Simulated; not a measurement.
# 2H-VOSe monolayer in a perpendicular field

What dipole does a perpendicular field induce in the 2H-VOSe monolayer? A positive field points along +c.

Calculated with an electronic-structure code; plane-wave DFT, PBE-D3(BJ), built-in PAW.

Report form: the programs' logs are mostly left out.

### Step 1. The starting structure

The cell holds 3 atoms: 1 Se, 1 V and 1 O. Its edges and angles: a = 3.073 Å, b = 3.073 Å, c = 36.838 Å, α = 90.0°, β = 90.0°, γ = 120.0°. Vacuum lies along c.

### Step 2. Relaxing the slab

The starting cell is a guess, so the in-plane lattice and the atoms are relaxed first, with the slab cut off from its images along the normal.

Input file input.yaml:

```yaml
crystal:
  lattice:
    - [3.072714, 0.0, 0.0]
    - [-1.536357, 2.6610483826, 0.0]
    - [0.0, 0.0, 36.837814808]
  atoms:
    - { symbol: Se, position: [0.3333333333, 0.6666666667, 0.4601250125] }
    - { symbol: V, position: [0.0, 0.0, 0.51161106], spin: 1.0 }
    - { symbol: O, position: [0.3333333333, 0.6666666667, 0.5398749875] }
  periodic: [true, true, false]
magnetization:
  spin_polarized: true
kpoints:
  mp_grid: { grid: [12, 12, 1] }
hamiltonian:
  xc: pbe
  dispersion: d3bj
scf:
  occupations: { method: fermi_dirac, width: 0.05 }
  convergence: { dr2_threshold: 1.0e-09 }
relax:
  f_tol: 0.004
  max_steps: 90
  cell: {}
output:
  write_potential: true
  write_density: true
  volumetric_format: npy
```

The run is started by

```bash
> dft run input.yaml --threads 2 --pin off --max-ram 3072MiB --backend cpu --events-out ev --progress --plain --runs-dir out
```

Run time: 95 s. Hardware: 2 threads of Arm Neoverse V2, shared host; peak memory 0.66 GiB; 3.1 min of CPU time.

Step by step:

| step | energy less that of the first step (eV) | largest force component (eV/Å) | volume (Å³) |
| --- | --- | --- | --- |
| 1 | 0.0000 | 2.2944 | 301.21 |
| 2 | -0.2194 | 1.4581 | 301.72 |
| 3 | -0.3344 | 0.2402 | 291.19 |
| 4 | -0.3387 | 0.0100 | 288.72 |
| 5 | -0.3386 | 0.0016 | 289.01 |
| 6* | -0.3358 | 0.0021 | 289.01 |
| 7 | -0.3359 | 0.0013 | 288.82 |
| 8* | -0.3359 | 0.0013 | 288.82 |

Relaxation steps marked * repeat the geometry before them on a plane-wave basis chosen anew for their cell, so energy and pressure can jump there.

The run keeps the 6 symmetry operations that it works with, so distortions that break them were not tested.

| cell as run | before | after | change |
| --- | --- | --- | --- |
| a (Å) | 3.073 | 3.009 | -2.1 % |
| b (Å) | 3.073 | 3.009 | -2.1 % |

The atoms that moved most (Å, along periodic axes as changes of fractional coordinates times the final cell, across vacuum about the mean position):

| atom | dx | dy | dz | length |
| --- | --- | --- | --- | --- |
| O3 | 0.000 | 0.000 | -0.126 | 0.126 |
| Se1 | 0.000 | 0.000 | 0.117 | 0.117 |
| V2 | 0.000 | 0.000 | 0.009 | 0.009 |

The relaxed structure:

```xyz
3
Lattice="3.0088 0.0000 0.0000 -1.5044 2.6057 0.0000 0.0000 0.0000 36.8378" Properties=species:S:1:pos:R:3
Se    0.0000    1.7372   17.0670
V     0.0000    0.0000   18.8560
O     0.0000    1.7372   19.7615
```

This step gave:

* energy at zero smearing: -8951.1512 eV
* total moment: 0.6380 μB
* site moments: -0.03390, 0.4238, 0.05294 μB

Site moment by atom:

| atom | site moment (μB) |
| --- | --- |
| Se1 | -0.034 |
| V2 | 0.424 |
| O3 | 0.053 |

The lattice constant a goes from 3.073 to 3.009 Å.

### Step 3. Single point, field 0

A sawtooth potential applies the field, turning back in the middle of the vacuum. With the dipole correction the typed value is the field outside the slab. The induced dipole is small, so the SCF threshold is tight.

The cell differs from the one that the last finished run ended in (c 36.838 → 20.694 Å).

Input file input.yaml:

```yaml
crystal:
  lattice:
    - [3.0088341319, 0.0, 0.0]
    - [-1.5044170659, 2.605726794, 0.0]
    - [0.0, 0.0, 20.6944917319]
  atoms:
    - { symbol: Se, position: [0.3333333333, 0.6666666667, 0.4348983351], spin: -0.03 }
    - { symbol: V, position: [0.0, 0.0, 0.5213452911], spin: 0.42 }
    - { symbol: O, position: [0.3333333333, 0.6666666667, 0.5651016649], spin: 0.05 }
magnetization:
  spin_polarized: true
kpoints:
  mp_grid: { grid: [18, 18, 1] }
  band_path:
    path: [[0, 0, 0], [0.5, 0, 0], [0.33333333, 0.33333333, 0], [0, 0, 0]]
    npoints: 16
hamiltonian:
  xc: pbe
  dispersion: d3bj
scf:
  occupations: { method: fermi_dirac, width: 0.02585 }
  convergence: { dr2_threshold: 1.0e-10 }
efield:
  axis: 3
  dipole_correction: true
  ramp_position: 0.97
  ramp_width: 0.06
  amplitude: 0
output:
  dos: { projected: true, e_range: [-6, 5] }
  write_potential: true
  write_density: true
  volumetric_format: npy
  elf: true
```

Elapsed: 22 s, on 2 threads; peak memory 0.61 GiB; 43 s of CPU time.

Numbers from this step:

```yaml
energy_at_zero_smearing: -8951.1527 eV
total_moment: 0.6569 μB
site_moments: -0.03512, 0.4346, 0.05699 μB
work_function_upper_face: 5.807 eV
work_function_lower_face: 4.668 eV
dipole_along_the_normal: -0.04936 e·Å
step_between_the_vacuum_levels: 1.139 eV
```

Running mean over a fixed 2.7 Å (it still follows the layers) of the planar mean; the ramp of the sawtooth is left out. Electron's electrostatic potential energy less the Fermi level against z:

z (Å), electron's electrostatic potential energy less the Fermi level (eV) and a bar from the least value:
```
      3.0       4.67 ############################
      3.5       4.67 ############################
      4.0       4.67 ############################
      4.5       4.67 ############################
      5.0       4.67 ############################
      5.5       4.66 ############################
      6.0       4.61 ############################
      6.5       4.40 ###########################
      7.0       3.45 #########################
      7.5       1.51 #####################
      8.0      -0.62 #################
      8.5      -2.53 #############
      9.0      -4.52 #########
      9.5      -6.92 ####
     10.0      -8.37 #
     10.5      -8.87 
     11.0      -7.86 ##
     11.5      -6.03 ######
     12.0      -3.24 ############
     12.5      -0.06 ##################
     13.0       3.14 #########################
     13.5       5.20 #############################
     14.0       5.72 ##############################
     14.5       5.79 ##############################
     15.0       5.80 ##############################
     15.5       5.81 ##############################
     16.0       5.81 ##############################
     16.5       5.81 ##############################
     17.0       5.81 ##############################
     17.5       5.81 ##############################
```

The density of states has structure finer than the step of the table below, so its rows give means over 0.25 eV, whole bins alone (the curve runs from -6 to 1.99 eV). Peaks (eV: height): total -5.890: 6.33, -5.830: 5.94, -5.750: 6.16, -4.870: 9.93, -4.730: 10.5, 1.390: 10.9, 1.800: 5.60; up -5.890: 4.02, -4.870: 7.65, -2.310: 2.63, -2.220: 2.67, -0.460: 4.59, 0.950: 2.66, 1.280: 3.47; down -5.830: 4.05, -5.750: 5.33, -4.730: 9.19, -4.460: 3.20, 0.070: 4.77, 1.390: 9.31, 1.800: 5.16.

Table of density of states by energy, zero at the Fermi level; means over each step; values in states/eV a cell:

| energy (eV) | total | up | down |
| --- | --- | --- | --- |
| -5.75 | 4.30 | 1.40 | 2.90 |
| -5.50 | 2.90 | 1.91 | 0.983 |
| -5.25 | 1.98 | 0.499 | 1.48 |
| -5.00 | 3.56 | 2.87 | 0.691 |
| -4.75 | 5.47 | 1.96 | 3.51 |
| -4.50 | 2.96 | 1.23 | 1.73 |
| -4.25 | 1.34 | 0.558 | 0.781 |
| -4.00 | 0.717 | 0.340 | 0.376 |
| -3.75 | 0.597 | 0.297 | 0.300 |
| -3.50 | 0.671 | 0.385 | 0.286 |
| -3.25 | 1.13 | 0.606 | 0.527 |
| -3.00 | 1.41 | 0.675 | 0.734 |
| -2.75 | 0.988 | 0.627 | 0.362 |
| -2.50 | 2.57 | 1.32 | 1.25 |
| -2.25 | 2.64 | 1.38 | 1.26 |
| -2.00 | 2.78 | 1.27 | 1.50 |
| -1.75 | 0.923 | 0.487 | 0.436 |
| -1.50 | 1.12 | 0.659 | 0.462 |
| -1.25 | 1.70 | 0.965 | 0.735 |
| -1.00 | 1.17 | 0.537 | 0.631 |
| -0.75 | 0.905 | 0.447 | 0.457 |
| -0.50 | 2.52 | 2.22 | 0.298 |
| -0.25 | 0.721 | 0.619 | 0.102 |
| 0.00 | 2.39 | 0.281 | 2.11 |
| 0.25 | 1.14 | 0.209 | 0.930 |
| 0.50 | 1.00 | 0.703 | 0.299 |
| 0.75 | 1.62 | 1.41 | 0.212 |
| 1.00 | 1.76 | 1.45 | 0.307 |
| 1.25 | 4.09 | 2.11 | 1.98 |
| 1.50 | 2.79 | 1.16 | 1.63 |
| 1.75 | 2.72 | 0.495 | 2.23 |

Projected DOS per atom over height of the atomic layer and energy from the Fermi level. Layers: Se V O from below.

Ten even steps from '_' (0.04 states/eV) to '@' (3.44 states/eV), each cell a mean:
```
..++__
..**__
__++__
__--__
__..__
__==__
__--__
__::__
..::__
....__
::..__
--....
--....
..____
..____
..____
..____
..__--
..::@@
__..--
::..==
::::**
```
Columns: height of the atomic layer (Å) from 9 to 11.7 (not evenly spaced); rows upwards: energy from the Fermi level (eV) from -5.96 to 1.96.

Projected DOS per atom, spin up over height of the atomic layer and energy from the Fermi level. Layers: Se V O from below.

Values in states/eV, 22 rows by 3 columns, each cell a mean:
```
0.15 0.24 0.05
0.32 0.97 0.10
0.32 1.23 0.09
0.12 1.11 0.10
0.03 0.30 0.06
0.02 0.20 0.07
0.13 1.22 0.30
0.06 0.46 0.03
0.20 0.45 0.01
0.35 0.38 0.04
0.29 0.21 0.07
0.69 0.37 0.25
0.74 0.31 0.22
0.31 0.12 0.09
0.37 0.11 0.11
0.21 0.05 0.05
0.21 0.04 0.09
0.25 0.06 0.45
0.29 0.43 1.56
0.15 0.38 0.91
0.42 0.39 0.77
0.44 0.45 0.89
```
Columns: height of the atomic layer (Å) from 9 to 11.7 (not evenly spaced); rows upwards: energy from the Fermi level (eV) from -5.96 to 1.96.

Projected DOS per atom, spin down over height of the atomic layer and energy from the Fermi level. Layers: Se V O from below.

Ten even steps from '0' (0.00 states/eV) to '9' (1.88 states/eV), each cell a mean:
```
280
170
030
000
010
071
000
010
110
100
210
311
201
100
100
100
100
104
139
012
113
226
```
Columns: height of the atomic layer (Å) from 9 to 11.7 (not evenly spaced); rows upwards: energy from the Fermi level (eV) from -5.96 to 1.96.

Deep bands are left out, so band numbers here count from the lowest band kept and differ from the log's. Electronic bands along the path, in eV, zero at the Fermi level; # counts the bands kept:

| point | up #5 | up #6 | up #7 | up #8 | down #5 | down #6 | down #7 | down #8 |
| --- | --- | --- | --- | --- | --- | --- | --- | --- |
| Γ | -0.79 | -0.79 | 0.81 | 2.27 | -0.41 | -0.41 | 1.36 | 2.58 |
| halfway | -2.71 | -1.17 | -0.21 | 1.09 | -2.62 | -0.90 | 0.32 | 1.47 |
| M | -2.31 | -1.20 | -0.41 | 0.75 | -2.17 | -1.10 | 0.11 | 1.33 |
| halfway | -3.00 | -2.11 | -0.45 | 0.57 | -2.92 | -2.00 | 0.11 | 1.18 |
| K | -4.35 | -2.00 | -0.76 | 0.43 | -4.27 | -1.89 | -0.18 | 1.08 |
| halfway | -2.65 | -1.85 | -0.30 | 0.98 | -2.54 | -1.68 | 0.23 | 1.38 |
| Γ | -0.79 | -0.79 | 0.81 | 2.27 | -0.41 | -0.41 | 1.36 | 2.58 |

Spin density in the ca plane at fractional y = 0.667, with atoms of Se and O within 0.2 Å of it.

Values in units of 1e-2 e/Å³, 5 rows by 16 columns, each cell a mean:
```
 0.0  0.0  0.0  0.0  0.0 -0.2  0.0  5.0  2.0  0.2  0.0  0.0  0.0  0.0  0.0  0.0
 0.0  0.0  0.0  0.0  0.0 -0.4 -0.2  3.1  1.1  0.2  0.0  0.0  0.0  0.0  0.0  0.0
 0.0  0.0  0.0  0.0 -0.1 -0.5 -0.4  0.4  3.5  1.0  0.0  0.0  0.0  0.0  0.0  0.0
 0.0  0.0  0.0  0.0 -0.2 -0.2 -0.2  0.1  5.8  1.5  0.0  0.0  0.0  0.0  0.0  0.0
 0.0  0.0  0.0  0.0 -0.1 -0.6 -0.4  1.8  0.9  0.3  0.0  0.0  0.0  0.0  0.0  0.0
```
Columns run along c (16.0 Å, from fractional 0.16 to 0.93 of the cell), rows up along a (3.0 Å). Atoms in or near the plane, at fractional coordinates: Se at (0.43, 0.33), O at (0.57, 0.33).

Valence density in the ca plane at fractional y = 0.667, with atoms of Se and O within 0.2 Å of it. It is the smooth field of the valence electrons, not physical close to the nuclei.

Ten steps, logarithmic in the rise over the least value, from '0' (0 e/Å³) to '9' (29 e/Å³), each cell a mean:
```
00000000000000011111221100000000000000000000
00000000000000011111221100000000000000000000
00000000000000122211111210000000000000000000
00000000000001245421113442000000000000000000
00000000000002489731125664100000000000000000
00000000000002489731125664100000000000000000
00000000000001356421123442000000000000000000
00000000000000122211112211000000000000000000
```
Columns run along c (16.0 Å, from fractional 0.16 to 0.93 of the cell), rows up along a (3.0 Å). Atoms in or near the plane, at fractional coordinates: Se at (0.43, 0.33), O at (0.57, 0.33).

ELF in the ca plane at fractional y = 0.667, with atoms of Se and O within 0.2 Å of it. It is the smooth field of the valence electrons, not physical close to the nuclei.

Ten even steps from '0' (0.00) to '9' (0.89), each cell a mean:
```
00000000000000001233442112111000000000000000
00000000000000000123332112100000000000000000
00000000000000024677776211255420000000000000
00000000000001368998787414889852000000000000
00000000000002479995367426858974100000000000
00000000000002589994257426858974100000000000
00000000000001368997687414889863000000000000
00000000000000125788886311366521000000000000
```
Columns run along c (16.0 Å, from fractional 0.09 to 0.86 of the cell), rows up along a (3.0 Å). Atoms in or near the plane, at fractional coordinates: Se at (0.43, 0.33), O at (0.57, 0.33).

The work function of the upper face is 5.81 eV.

### Step 4. Atoms held, field 0.1 V/Å

input.yaml: that of step 3 with these lines changed.

```diff
@@ -27,5 +27,4 @@
   ramp_width: 0.06
-  amplitude: 0
+  amplitude: 0.1
 output:
-  dos: { projected: true, e_range: [-6, 5] }
   write_potential: true
@@ -33,2 +32 @@
   volumetric_format: npy
-  elf: true
```

Wall time 22 s (2 threads); peak memory 0.61 GiB.

The dipole is -0.0301 e·Å, 0.0192 e·Å from its value without field.

### Step 5. Single point, field -0.1 V/Å

input.yaml: that of step 4 with these lines changed.

```diff
@@ -27,3 +27,3 @@
   ramp_width: 0.06
-  amplitude: 0.1
+  amplitude: -0.1
 output:
```

The job ended after 22 s (2 threads; peak memory 0.61 GiB; 43 s of CPU time).

The dipole is -0.0686 e·Å, -0.0192 e·Å from its value without field.

### Step 6. Response, atoms held

This step: plane-wave DFT, PBE-D3(BJ), built-in PAW; response to a field along the normal, atoms held.

The dipoles give the slope, and the difference of two potentials shows where the field is screened.

Numbers from this step:

```yaml
equivalent_conductor_thickness_p_eps_0ae: 4.439 Å
distance_between_the_outer_atoms: 2.694 Å
```

The dipole of the cell by applied field:

| applied field (V/Å) | dipole of the cell (e·Å) |
| --- | --- |
| -0.1000 | -0.0686 |
| 0.0000 | -0.0494 |
| 0.1000 | -0.0301 |

The total moment stays at 0.657 μB for applied field from -0.1 to 0.1 V/Å.

Local field over the applied field, running mean. From the potentials at -0.1 and 0.1 V/Å; running mean over 2.5 Å. Table of local field over applied field by z:

| z (Å) | local field over applied field |
| --- | --- |
| 4.02 | 1.000 |
| 4.31 | 0.999 |
| 4.74 | 0.998 |
| 5.03 | 0.995 |
| 5.46 | 0.987 |
| 5.75 | 0.976 |
| 6.04 | 0.957 |
| 6.47 | 0.902 |
| 6.75 | 0.841 |
| 7.04 | 0.760 |
| 7.47 | 0.615 |
| 7.76 | 0.513 |
| 8.19 | 0.356 |
| 8.48 | 0.254 |
| 8.77 | 0.167 |
| 9.20 | 0.0835 |
| 9.48 | 0.0585 |
| 9.77 | 0.0441 |
| 10.20 | 0.0391 |
| 10.49 | 0.0557 |
| 10.92 | 0.113 |
| 11.21 | 0.176 |
| 11.50 | 0.252 |
| 11.93 | 0.383 |
| 12.22 | 0.483 |
| 12.50 | 0.589 |
| 12.93 | 0.736 |
| 13.22 | 0.821 |
| 13.65 | 0.918 |
| 13.94 | 0.956 |
| 14.23 | 0.978 |
| 14.66 | 0.992 |
| 14.95 | 0.996 |
| 15.23 | 0.998 |
| 15.66 | 0.999 |
| 15.95 | 1.000 |
| 16.38 | 1.000 |
| 16.67 | 1.000 |

Electrons, planar mean, per unit field. Induced electron density against z:

| z (Å) | induced electron density (e/Å³ per V/Å) |
| --- | --- |
| 4.02 | 1.6e-6 |
| 4.46 | 4.7e-6 |
| 4.89 | 1.4e-5 |
| 5.32 | 3.9e-5 |
| 5.75 | 1.1e-4 |
| 6.18 | 2.7e-4 |
| 6.61 | 6.6e-4 |
| 7.04 | 0.00146 |
| 7.47 | 0.00280 |
| 7.90 | 0.00372 |
| 8.34 | 0.00213 |
| 8.77 | 8.5e-4 |
| 9.20 | 0.00107 |
| 9.63 | 1.4e-4 |
| 10.06 | -0.00153 |
| 10.63 | 8.6e-4 |
| 11.07 | -1.5e-4 |
| 11.50 | -0.00217 |
| 11.93 | -0.00216 |
| 12.36 | -0.00386 |
| 12.79 | -0.00236 |
| 13.22 | -1.0e-3 |
| 13.65 | -3.7e-4 |
| 14.08 | -1.3e-4 |
| 14.51 | -4.0e-5 |
| 14.95 | -1.2e-5 |
| 15.38 | -3.6e-6 |
| 15.81 | -1.0e-6 |
| 16.24 | -3.3e-7 |
| 16.67 | -9.2e-8 |

By hand: between -0.1 and 0.1 V/Å the dipole changes by 0.03847 e·Å, a slope of 0.1923 e·Å²/V. A perfect conductor of thickness t has p = ε₀AEt, so t = 180.95 × 0.1923 / 7.840 = 4.44 Å (e/ε₀ = 180.95 V·Å, A in Å²).

The induced dipole is that of a conductor 4.44 Å thick.

### Step 7. Outcome

```
gap without field                          : none
work function, upper face                  : 5.81 eV
step between the vacuum levels             : 1.14 eV
equivalent conductor thickness, atoms held : 4.44 Å
```

The induced dipole equals that of a perfect conductor 4.44 Å thick, while the outer atoms lie 2.69 Å apart. The two faces differ: the vacuum level above lies 1.14 eV higher than the one below. There is no gap over 0.03 eV, with or without the field. For an open d or f shell that can be the fault of a semilocal functional without a Hubbard term. The magnetic order is the one reached from the typed start; other orders were not compared. Spin-orbit coupling is left out.

[Logs are printed without paths, hosts, clocks, repeated set-up lines and the standing remarks that a program may print on its own settings, such as how far it seeks lower states.]

[Hosts, paths, dates, database ids (printed as entryN), source tags and the programs' standing remarks are cut or masked in the printed files.]

[Maps of the electrostatic potential energy from the program leave out the sawtooth potential of an applied field or a dipole correction, so their vacuum need not be flat; planar profiles and work functions include it.]
